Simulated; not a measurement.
# W2NO2 MXene monolayer in a perpendicular field

What dipole does a perpendicular field induce in the W2NO2 MXene monolayer? A positive field points along +c.

Method: plane-wave DFT, PBE-D3(BJ), built-in PAW (set soft_1); PAW set soft_1.

## 1. The starting structure

The cell holds 5 atoms: 2 O, 2 W and 1 N. Its edges and angles: a = 3.054 Å, b = 3.054 Å, c = 40.557 Å, α = 90.0°, β = 90.0°, γ = 120.0°. Vacuum lies along c.

## 2. Relaxation

The starting cell is a guess, so the in-plane lattice and the atoms are relaxed first, with the slab cut off from its images along the normal.

Contents of input.yaml:

```yaml
crystal:
  lattice:
    - [3.053908, 0.0, 0.0]
    - [-1.526954, 2.6447619088, 0.0]
    - [0.0, 0.0, 40.5570130463]
  atoms:
    - { symbol: O, position: [0.3333333333, 0.6666666667, 0.4413540016] }
    - { symbol: W, position: [0.6666666667, 0.3333333333, 0.4702889675], spin: 1.0 }
    - { symbol: "N", position: [0.0, 0.0, 0.5] }
    - { symbol: W, position: [0.3333333333, 0.6666666667, 0.5297110325], spin: 1.0 }
    - { symbol: O, position: [0.6666666667, 0.3333333333, 0.5586459984] }
  periodic: [true, true, false]
magnetization:
  spin_polarized: true
kpoints:
  mp_grid: { grid: [12, 12, 1] }
hamiltonian:
  xc: pbe
  dispersion: d3bj
  pseudopotentials: { kind: paw, paw: { folder: soft_1 } }
scf:
  occupations: { method: fermi_dirac, width: 0.05 }
  convergence: { dr2_threshold: 1.0e-09 }
relax:
  f_tol: 0.004
  max_steps: 90
  cell: {}
output:
  write_potential: true
  write_density: true
  volumetric_format: npy
```

Started as:

```console
$ dft run input.yaml --threads 2 --pin off --max-ram 3072MiB --backend cpu --events-out ev --progress --plain --runs-dir out
```

Numbers of over 12 decimals in the logs are rounded to 6 here.

The program printed:

```text
Warning: relax.cell: scf.convergence.dr2_threshold = 1e-9 eV is looser than the 2.29600633492e-10 eV advised for a relaxation that steers and ends on the stress (1e-10 eV for each atom of the cell: 5, times the square of relax.cell.stress_2d_tol = 0.05 N/m over 14.8 Å (the atoms' height at the walk's start and 5 Å past either face), 3.388e-2 GPa, over a crystal's default 0.05). What an SCF threshold leaves in a stress goes as its square root, and in the free energy as the threshold itself, and one threshold admits the most on a small cell: [figures from the program's tests cut] Set scf.convergence.dr2_threshold to 2.29600633492e-10 eV or tighter. [rest of the remark cut]
Engine: dft, aarch64-unknown-linux-gnu
Pseudopotentials: kind: paw
Pseudopotential: O, paw, valence charge 6, recommended cutoff 420 eV (normal), soft_1/O.paw
Pseudopotential: W, paw, valence charge 14, recommended cutoff 420 eV (normal), soft_1/W.paw
Pseudopotential: N, paw, valence charge 5, recommended cutoff 420 eV (normal), soft_1/N.paw
Functional definition: PBE
  parameter kappa = 0.804
  parameter beta = 0.066725
  exchange = pbe_x(kappa = kappa, mu = beta*pi^2/3)
  correlation = pbe_c(beta = beta)
Crystal: 5 atoms, lattice volume = 327.573 Å³
Basis set: ecut = 420 eV, 6387 PW (Γ), exchange–correlation on 48×48×576 points (8 copies of the dense FFT grid, shifted against one another)
Bands: 29, of which v1, the nominal top of the filled ones, is band 23 counted from 1 (22 counted from 0)
Symmetry: 12 space group operations
Space group: P-3m1 (ITA 164), of the structure as read, at distance tolerance 6.9e-5 Å
Magnetic group: BNS 164.85 (UNI 1315), of the structure as read, at distance tolerance 6.9e-5 Å
k-points: 19 of 144
Non-local potential: O, projectors of the file, l = 0: 2, l = 1: 2, l = 2: 1
Non-local potential: W, projectors of the file, l = 0: 3, l = 1: 2, l = 2: 2, l = 3: 1
Non-local potential: N, projectors of the file, l = 0: 2, l = 1: 2, l = 2: 1
PAW form: soft (Blöchl's): semilocal exchange-correlation on the pseudo side does not see the compensation charge
PAW one-centre angular grid: O, 110 points (default); XC on 64 Gauss nodes
PAW one-centre angular grid: W, 590 points (default); XC on 64 Gauss nodes
PAW one-centre angular grid: N, 110 points (default); XC on 64 Gauss nodes
Initial density: superposition of atomic densities (neutral atoms: chi_scale 0, normalization atom)
Starting moments: Σ|m| = 2 μB on 2 of 5 sites
Initial wavefunctions: pseudopotential atomic-orbital guess
Functional: x = pbe(κ = 0.804, μ = 0.219515), c = pbe(β = 0.066725)
SCF iter   1: F=—  HF=-22294.469095 eV  |F-HF|=—  |Δ(HF+E_count)|=         —  Δρ=3.51e-2 (↑3.51e-2 ↓3.19e-2)  dr2=1.67e1  dr2_m=7.55e-2  M=1.172 μB ∫|m|=1.219 μB  β_m=0.30  ethr=3.10e-3  ⟨swp⟩=15.3  Hψ=9030  notcnv=0
Mixer restart at iter 1: flushing history
preconditioner: auto → LDOS  [metal: Δε(μ)=0.025 eV  Ē_g=11.458 eV  σ=0.050 eV  W_gap=0.12  n_scr=24 (ndim 8)  ℏωp=11.0 eV  f_vac=0.805  D(μ)=3.19/eV (n_scr^D=16)]
spin=Collinear: LDOS preconditioning applied to the charge; magnetization (m = ρ↑ − ρ↓) channel mixes plain (no charge-response kernel on spin).
SCF iter   2: F=—  HF=-22292.166902 eV  |F-HF|=—  |Δ(HF+E_count)|=    2.30e0  Δρ=2.18e-2 (↑2.18e-2 ↓1.95e-2)  dr2=6.84e0  dr2_m=4.11e-2  M=1.099 μB ∫|m|=1.155 μB  β_m=0.53  ethr=3.10e-3  ⟨swp⟩=3.0  Hψ=2406  notcnv=0  defer=23
SCF iter   3: F=—  HF=-22290.688141 eV  |F-HF|=—  |Δ(HF+E_count)|=    1.48e0  Δρ=4.63e-3 (↑4.63e-3 ↓4.00e-3)  dr2=2.44e-1  dr2_m=7.91e-3  M=0.854 μB ∫|m|=0.919 μB  β_m=0.62  ethr=3.10e-3  ⟨swp⟩=5.0  Hψ=3489  notcnv=0  defer=23
SCF iter   4: F=—  HF=-22290.742298 eV  |F-HF|=—  |Δ(HF+E_count)|=         —  Δρ=3.50e-3 (↑3.50e-3 ↓3.28e-3)  dr2=1.50e-2  dr2_m=3.15e-2  M=0.388 μB ∫|m|=0.440 μB  β_m=0.62  ethr=5.41e-4  ⟨swp⟩=4.0  Hψ=2620  notcnv=0  defer=10
SCF iter   5: F=—  HF=-22290.744197 eV  |F-HF|=—  |Δ(HF+E_count)|=   1.90e-3  Δρ=1.98e-3 (↑1.93e-3 ↓1.98e-3)  dr2=1.11e-3  dr2_m=1.11e-2  M=0.281 μB ∫|m|=0.317 μB  β_m=0.81  ethr=3.33e-5  ⟨swp⟩=3.7  Hψ=2817  notcnv=0  defer=10
SCF iter   6: F=—  HF=-22290.746519 eV  |F-HF|=—  |Δ(HF+E_count)|=   2.32e-3  Δρ=6.01e-4 (↑5.81e-4 ↓6.01e-4)  dr2=1.81e-4  dr2_m=9.76e-4  M=0.106 μB ∫|m|=0.120 μB  β_m=0.91  ethr=2.48e-6  ⟨swp⟩=3.8  Hψ=2985  notcnv=0  defer=10
SCF iter   7: F=—  HF=-22290.747010 eV  |F-HF|=—  |Δ(HF+E_count)|=   4.92e-4  Δρ=1.71e-4 (↑1.71e-4 ↓1.51e-4)  dr2=1.25e-5  dr2_m=7.20e-5  M=0.028 μB ∫|m|=0.032 μB  β_m=0.95  ethr=4.02e-7  ⟨swp⟩=4.4  Hψ=2934  notcnv=0  defer=10
SCF iter   8: F=—  HF=-22290.747042 eV  |F-HF|=—  |Δ(HF+E_count)|=   3.14e-5  Δρ=2.31e-5 (↑2.31e-5 ↓1.92e-5)  dr2=2.51e-6  dr2_m=5.66e-7  M=0.002 μB ∫|m|=0.002 μB  β_m=0.95  ethr=2.78e-8  ⟨swp⟩=5.0  Hψ=3348  notcnv=0  defer=10
SCF iter   9: F=—  HF=-22290.747046 eV  |F-HF|=—  |Δ(HF+E_count)|=   3.77e-6  Δρ=7.86e-6 (↑6.17e-6 ↓7.86e-6)  dr2=6.61e-7  dr2_m=4.03e-8  M=-0.000 μB ∫|m|=0.000 μB  β_m=0.88  ethr=5.57e-9  ⟨swp⟩=3.2  Hψ=2527  notcnv=0  defer=10
SCF iter  10: F=—  HF=-22290.747046 eV  |F-HF|=—  |Δ(HF+E_count)|=   3.79e-7  Δρ=2.80e-6 (↑2.80e-6 ↓2.03e-6)  dr2=2.60e-8  dr2_m=9.74e-9  M=-0.000 μB ∫|m|=0.000 μB  β_m=0.85  ethr=1.47e-9  ⟨swp⟩=3.2  Hψ=2443  notcnv=0  defer=10
SCF iter  11: F=—  HF=-22290.747046 eV  |F-HF|=—  |Δ(HF+E_count)|=   8.01e-8  Δρ=7.11e-7 (↑7.11e-7 ↓3.75e-7)  dr2=1.02e-9  dr2_m=6.58e-10  M=-0.000 μB ∫|m|=0.000 μB  β_m=0.89  ethr=5.79e-11  ⟨swp⟩=3.7  Hψ=2794  notcnv=0  defer=10
SCF iter  12: F=—  HF=-22290.747046 eV  |F-HF|=—  |Δ(HF+E_count)|=   1.28e-8  Δρ=1.86e-7 (↑1.60e-7 ↓1.86e-7)  dr2=1.42e-10  dr2_m=4.61e-11  M=-0.000 μB ∫|m|=0.000 μB  β_m=0.90  ethr=2.28e-12  ⟨swp⟩=4.2  Hψ=2948  notcnv=0  defer=10
SCF iter  13: F=-22290.747046 eV  HF=-22290.747046 eV  |F-HF|=9.82e-11  |Δ(HF+E_count)|=   2.67e-9  Δρ=4.46e-8 (↑4.46e-8 ↓3.08e-8)  dr2=5.22e-12  dr2_m=2.46e-12  M=0.000 μB ∫|m|=0.000 μB  ethr=1.00e-12  ⟨swp⟩=9.0  Hψ=8827  notcnv=0
WARN: the starting moments were not kept: the SCF closed with an absolute magnetisation of 4.5e-6 μB, where they sum to 2 μB in size (2 sites). That is at most 0.1 of that sum. Measured as dr2_m measures the in/out step, that magnetisation stands 2.6e-12 eV from none, at or under the dr2_threshold of 1.0e-9 eV: it is no larger than a step whose dr2_m would equal this threshold. The system may hold no moment; this SCF [...]
SCF 1 converged in 13 iterations: F = -22290.747046 eV  dr2 = 5.22e-12
[...]
relax step   6: F+E_penalty+E_count = -22291.38998884 eV  Δ(F+E_penalty+E_count) = -4.195e-2 eV  max|allowed force component| = 8.626e-2 eV/Å  Δτ_max = 0.0321 Å  P = -0.047 N/m  Ω = 353.338 Å³  energy of the carried Pulay correction = -1.089e-2 eV  fix = [c, alpha, beta]  reactions: c -0.000 N/m  (10 SCF iters, accepted)
relax step   7: F+E_penalty+E_count = -22291.39085686 eV  Δ(F+E_penalty+E_count) = -8.680e-4 eV  max|allowed force component| = 3.148e-2 eV/Å  Δτ_max = 0.0104 Å  P = -0.101 N/m  Ω = 352.693 Å³  energy of the carried Pulay correction = -1.063e-2 eV  fix = [c, alpha, beta]  reactions: c -0.000 N/m  (8 SCF iters, accepted)
relax step   8: F+E_penalty+E_count = -22291.39091659 eV  Δ(F+E_penalty+E_count) = -5.974e-5 eV  max|allowed force component| = 1.935e-4 eV/Å  Δτ_max = 0.0022 Å  P = -0.003 N/m  Ω = 352.708 Å³  energy of the carried Pulay correction = -1.064e-2 eV  fix = [c, alpha, beta]  reactions: c -0.000 N/m  (6 SCF iters, accepted)
relax step   9: F+E_penalty+E_count = -22291.40775568 eV  Δ(F+E_penalty+E_count) = -1.684e-2 eV  max|allowed force component| = 1.649e-3 eV/Å  Δτ_max = 0.0000 Å  P = +0.370 N/m  Ω = 352.708 Å³  fix = [c, alpha, beta]  reactions: c +0.000 N/m  stress off target by 3.70e-1 N/m on what of the cell is left free  SCF on the basis re-selected at this cell (its energy is not comparable with the rows above)  (6 SCF iters)
relax step  10: F+E_penalty+E_count = -22291.40767735 eV  Δ(F+E_penalty+E_count) = +7.833e-5 eV  max|allowed force component| = 3.794e-4 eV/Å  Δτ_max = 0.0020 Å  P = +0.013 N/m  Ω = 353.357 Å³  energy of the carried Pulay correction = -2.676e-4 eV  fix = [c, alpha, beta]  reactions: c +0.000 N/m  (8 SCF iters, accepted)
iter 1 solved again at ethr=7.28e-8 eV; its pass at ethr=3.10e-3 eV (dr2=3.28e-5 eV) is discarded
SCF iter   1: F=—  HF=-22291.407891 eV  |F-HF|=—  |Δ(HF+E_count)|=         —  Δρ=5.15e-6 (↑5.15e-6 ↓5.15e-6)  dr2=2.79e-8  dr2_m=1.13e-11  M=-0.000 μB ∫|m|=0.000 μB  β_m=0.65  ethr=7.28e-8  ⟨swp⟩=7.7  Hψ=16024  notcnv=0
preconditioner: auto → LDOS  [metal: Δε(μ)=0.105 eV  Ē_g=10.582 eV  σ=0.050 eV  W_gap=0.42  n_scr=22 (ndim 8)  ℏωp=10.6 eV  f_vac=0.825  D(μ)=3.07/eV (n_scr^D=16)]
spin=Collinear: LDOS preconditioning applied to the charge; magnetization (m = ρ↑ − ρ↓) channel mixes plain (no charge-response kernel on spin).
SCF iter   2: F=—  HF=-22291.407972 eV  |F-HF|=—  |Δ(HF+E_count)|=   8.10e-5  Δρ=1.76e-6 (↑1.76e-6 ↓1.76e-6)  dr2=4.59e-9  dr2_m=6.84e-12  M=-0.000 μB ∫|m|=0.000 μB  β_m=0.56  ethr=6.20e-11  ⟨swp⟩=5.5  Hψ=3881  notcnv=0
SCF iter   3: F=—  HF=-22291.407991 eV  |F-HF|=—  |Δ(HF+E_count)|=   1.86e-5  Δρ=7.72e-7 (↑7.70e-7 ↓7.72e-7)  dr2=4.96e-10  dr2_m=3.96e-12  M=-0.000 μB ∫|m|=0.000 μB  β_m=0.71  ethr=1.02e-11  ⟨swp⟩=4.3  Hψ=2475  notcnv=0
SCF iter   4: F=-22291.408000 eV  HF=-22291.408000 eV  |F-HF|=1.05e-7  |Δ(HF+E_count)|=   9.05e-6  Δρ=5.49e-8 (↑5.49e-8 ↓5.41e-8)  dr2=2.40e-11  dr2_m=5.68e-13  M=-0.000 μB ∫|m|=0.000 μB  ethr=1.10e-12  ⟨swp⟩=15.3  Hψ=10820  notcnv=0
the starting moments were not kept: the SCF closed with an absolute magnetisation of 4.4e-6 μB, where they sum to 2 μB in size (2 sites). That is at most 0.1 of that sum. Measured as dr2_m measures the in/out step, that magnetisation stands 3.3e-12 eV from none, at or under the dr2_threshold of 1.0e-9 eV: it is no larger than a step whose dr2_m would equal this threshold.
SCF 11 converged in 4 iterations: F = -22291.408000 eV  dr2 = 2.40e-11
relax step  11: F+E_penalty+E_count = -22291.40799967 eV  Δ(F+E_penalty+E_count) = -3.223e-4 eV  max|allowed force component| = 4.045e-4 eV/Å  Δτ_max = 0.0000 Å  P = +0.015 N/m  Ω = 353.357 Å³  fix = [c, alpha, beta]  reactions: c +0.000 N/m  stress off target by 1.54e-2 N/m on what of the cell is left free  SCF on the basis re-selected at this cell (its energy is not comparable with the rows above)  (4 SCF iters)
basis re-selected at this cell: Δ(F+E_penalty+E_count) = -3.223e-4 eV, ΔP = +0.003 N/m vs the last step (what re-selecting the basis moved, of the pressure what is left beyond the Pulay correction that the steps carried, after the strain that the cell walked since its last selection, with what the two solves' SCF thresholds leave and, on support functions, any second-order correction that the steps lacked; it is no m [...]
WARN: The output density's exchange-correlation potential varies sharply where the density is thin. Do not read a vacuum level from v_tot or v_xc, or from such a field of the output density. On a cell that repeats whose density bears no net charge and no dipole along the vacuum's axis use v_es (v_loc + v_h of the components); under efield.dipole_correction with no amplitude use v_es + v_field, which holds any externa [...]
SCF converged after 4 iterations
Magnetization: -0.0000 μB (22.5000 up, 22.5000 down)
Absolute magnetization: 0.0000 μB (∫|ρ↑−ρ↓|, with the PAW one-centre terms)
Spin contamination: 0.0000 ħ² per cell (⟨S²⟩ above its minimum at these occupations)
Per-site moments (μB) at R_I (Å): [(-4.5965804604559004e-9, 0.869824), (-1.1497706275435004e-6, 0.867805), (-3.338072145358936e-7, 0.867805), (-1.1497706275213647e-6, 0.867805), (-4.5965804517672424e-9, 0.869824)]
Free energy (F): -22291.408000 eV
Harris-Foulkes:  -22291.408000 eV  (|F-HF|=1.05e-7)
Internal energy: -22291.383498 eV  (E = F + TS)
E sigma→0 (E₀):  -22291.395749 eV
Entropy (-TS):   -0.024501 eV (-4.900 meV/atom)
Fermi energy:    -5.514594 eV
--- Per-component energies (eV) ---
  E_band       = -1257.880442
  E_kinetic    = 1311.913241
  E_local      = -180660.180815  (includes V_loc(G=0)·N_el)
  E_nonlocal   = 89.389197
  E_hartree    = 89575.157584
  E_xc         = -737.163655
  E_vxc        = -719.770698  (∫ρ·V_xc dr)
  E_paw        = -17608.077240  (= ΣΔE_a)
  E_vpaw       = -429.549611  (= ΣTr[D̂ρ^β])
  E_aug_tail   = 0.002659  (compensation charges beyond the density's cutoff)
  E_ewald      = 85738.709421
  E_disp       = -1.133893  (pairwise vdW)
  E_smearing   = -0.024501  (= −TS)
  E_closure    = 0.000000  (closes the sum)
  Σ components = -22291.408000   (vs F -22291.408000, Δ=0.00e0)
--- Forces (eV/Å), atoms counted from 1 ---
  atom   1  O      0.00000000    -0.00000000     0.00026864
  atom   2  W     -0.00000000    -0.00000000     0.00040446
  atom   3  N      0.00000000     0.00000000     0.00000000
  atom   4  W      0.00000000     0.00000000    -0.00040446
  atom   5  O     -0.00000000     0.00000000    -0.00026864
  max |Σ_I F_I| component: 9.25e-18 eV/Å
--- 2D stress c σ (N/m, compression-positive) ---
        0.015372       0.000000      -0.000000
        0.000000       0.015372       0.000000
       -0.000000       0.000000       0.000000
  P = ½ c Tr σ = 0.0154 N/m
--- Band table (eV; the first three rows and the last of 38) ---
  k-point 0 ↑: bands = [... 19 lower, -9.1400, -8.2942, -8.2942, -6.2666, -4.4043, -4.4043, -4.2309, -2.7531, ... 2 higher]
  k-point 1 ↑: bands = [... 19 lower, -8.9940, -7.9336, -7.8326, -6.2980, -4.3262, -4.2748, -4.1549, -2.9614, ... 2 higher]
  k-point 2 ↑: bands = [... 19 lower, -8.9949, -7.7578, -7.1841, -6.1192, -4.1175, -4.0451, -3.8749, -3.0942, ... 2 higher]
  k-point 18 ↓: bands = [... 19 lower, -10.2474, -6.5380, -6.5380, -6.3825, -3.6534, -3.6534, -2.9920, -1.3129, ... 2 higher]
  the weakly bound empty levels are not read free of the cell's end (no_gap_told)
--- Relaxed structure (9 steps of the walk, 9 accepted, 2 SCFs on fresh bases) ---
  F+E_penalty+E_count = -22291.40799967 eV   max|allowed force component| = 4.045e-4 eV/Å   (the final SCF, on the basis selected at the relaxed cell)
  cell:  # Å, volume = 353.3573 Å³
    - [3.171821, 0.0, 0]
    - [-1.585911, 2.746878, 0]
    - [0, 0, 40.5570130463]
  atoms:
    - { symbol: O, position: [0.333333, 0.666667, 0.448689] }
    - { symbol: W, position: [0.666667, 0.333333, 0.474467] }
    - { symbol: N, position: [0, 0, 0.5] }
    - { symbol: W, position: [0.333333, 0.666667, 0.525533] }
    - { symbol: O, position: [0.666667, 0.333333, 0.551311] }
```

It took 2.5 min on 2 threads of Arm Neoverse V2, shared host; peak memory 0.79 GiB.

Relaxation path:

```tsv
step	energy less that of the first step (eV)	largest force component (eV/Å)	volume (Å³)
1	0.0000	1.0405	327.57
2	-0.1531	1.1429	328.53
3	-0.3443	1.5383	333.28
4	-0.4740	1.3030	336.01
5	-0.6010	1.3306	353.25
6	-0.6429	0.0863	353.34
7	-0.6438	0.0315	352.69
8	-0.6439	0.0002	352.71
9*	-0.6607	0.0016	352.71
10	-0.6606	0.0004	353.36
11*	-0.6610	0.0004	353.36
```

Relaxation steps marked * repeat the geometry before them on a plane-wave basis chosen anew for their cell, so energy and pressure can jump there.

Forces are held to the 12 operations that the run works with; a distortion that breaks them can't arise in this run.

```tsv
cell as run	before	after	change
a (Å)	3.054	3.172	+3.9 %
b (Å)	3.054	3.172	+3.9 %
```

The atoms that moved most (Å, along periodic axes as changes of fractional coordinates times the final cell, across vacuum about the mean position):

```tsv
atom	dx	dy	dz	length
O1	0.000	0.000	0.298	0.298
O5	0.000	0.000	-0.298	0.298
W2	0.000	0.000	0.169	0.169
W4	0.000	0.000	-0.169	0.169
```

Final coordinates:

```xyz
5
Lattice="3.1718 0.0000 0.0000 -1.5859 2.7469 0.0000 0.0000 0.0000 40.5570" Properties=species:S:1:pos:R:3
O     0.0000    1.8313   18.1975
W     1.5859    0.9156   19.2430
N     0.0000    0.0000   20.2785
W     0.0000    1.8313   21.3141
O     1.5859    0.9156   22.3595
```

This step gave:

```yaml
energy_at_zero_smearing: -22291.3957 eV
```

The lattice constant a goes from 3.054 to 3.172 Å.

[end of part 1 of 2]

[Logs are printed without paths, hosts, clocks, repeated set-up lines and the standing remarks that a program may print on its own settings, such as how far it seeks lower states.]

[Hosts, paths, dates, database ids (printed as entryN), source tags and the programs' standing remarks are cut or masked in the printed files.]

[Maps of the electrostatic potential energy from the program leave out the sawtooth potential of an applied field or a dipole correction, so their vacuum need not be flat; planar profiles and work functions include it.]
